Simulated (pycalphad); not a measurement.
**Effect of Ce content in Al-Ce**

All values are pycalphad results on the COST 507 light-alloy database (1999) (1 atm), not direct measurements. The database dates from 1999; later assessments differ in places, in temperatures and in the compounds included. Amounts are mole fractions of atoms.

```tsv
alloy	liquidus (K)	first solid	solidus (K)	phases at 550 K
Al-2.344Ce (wt.%)	930	fcc	897	fcc 0.98, AL11_CEND3L 0.02
Al-4.552Ce (wt.%)	926	fcc	897	fcc 0.96, AL11_CEND3L 0.04
Al-8.781Ce (wt.%)	915	fcc	897	fcc 0.92, AL11_CEND3L 0.08
Al-12.72Ce (wt.%)	902	fcc	897	fcc 0.87, AL11_CEND3L 0.13
Al-16.4Ce (wt.%)	957	AL11_CEND3L	897	fcc 0.83, AL11_CEND3L 0.17
Al-23.07Ce (wt.%)	1105	AL11_CEND3L	897	fcc 0.75, AL11_CEND3L 0.25
```

Database names, with the compositions (at.%) that they take in these runs: AL11_CEND3L: Al 79 Ce 21.
